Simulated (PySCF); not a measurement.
Gas-phase reaction: MoO2(OH)2 → MoO3 + O + 2 H

Computed with PySCF (xtb for GFN2) and rigid-rotor harmonic-oscillator thermochemistry at 1 bar. S°(298 K) at PBE0/def2-TZVP differs from the NASA 1993 table for MoO3 (+7 J/mol/K); whether the harmonic model or the table's entry is off was not settled. † marks an energy on the PBE0/def2-TZVP geometry and frequencies; other levels use their own. MP2 freezes the core. Open shells (unrestricted): O (multiplicity 3, electronic degeneracy 9), H (multiplicity 2); the rest are closed-shell singlets. GFN2 has no spin-polarisation term. Spin-orbit splitting is ignored; it lowers the true energy and changes the entropy of O. B3LYP is the form with VWN-RPA correlation. Mo: scalar-relativistic def2 core potential, no spin-orbit coupling. No R ln 2 is added for the mirror-image form of MoO2(OH)2. MP2 isn't extrapolated to the basis-set limit; its ΔH°(298 K) is 1112.8 kJ in def2-SVP and 1168.7 kJ in def2-TZVPP. The harmonic model lacks anharmonicity and excited electronic states, which grow with temperature; levels with a mode under 35 cm⁻¹ are left out. Strong static correlation: MoO3. Warning, point group unlike the PBE0 one: MoO2(OH)2 (GFN2-xTB).

ΔH° and ΔS° at 298 K: B3LYP/def2-TZVP† 1195 kJ, 344 J/K; GFN2-xTB 1701 kJ, 341 J/K; MP2/def2-SVP† 1113 kJ, 344 J/K; r2SCAN/def2-TZVP† 1205 kJ, 344 J/K; ωB97X-V/def2-TZVP† 1215 kJ, 344 J/K.

Task: With the heat capacities included, give log10 K (1 bar) at 1000, 1400, 1800, 2000, 2500 K from B3LYP/def2-TZVP†, GFN2-xTB, MP2/def2-SVP†, r2SCAN/def2-TZVP†, ωB97X-V/def2-TZVP†.

Result: 
| T (K) | B3LYP/def2-TZVP† | GFN2-xTB | MP2/def2-SVP† | r2SCAN/def2-TZVP† | ωB97X-V/def2-TZVP† |
|---|---|---|---|---|---|
| 1000 | -44.1 | -70.7 | -39.8 | -44.6 | -45.1 |
| 1400 | -26.2 | -45.3 | -23.1 | -26.5 | -26.9 |
| 1800 | -16.2 | -31.1 | -13.8 | -16.5 | -16.8 |
| 2000 | -12.7 | -26.2 | -10.6 | -13.0 | -13.2 |
| 2500 | -6.4 | -17.3 | -4.7 | -6.6 | -6.8 |
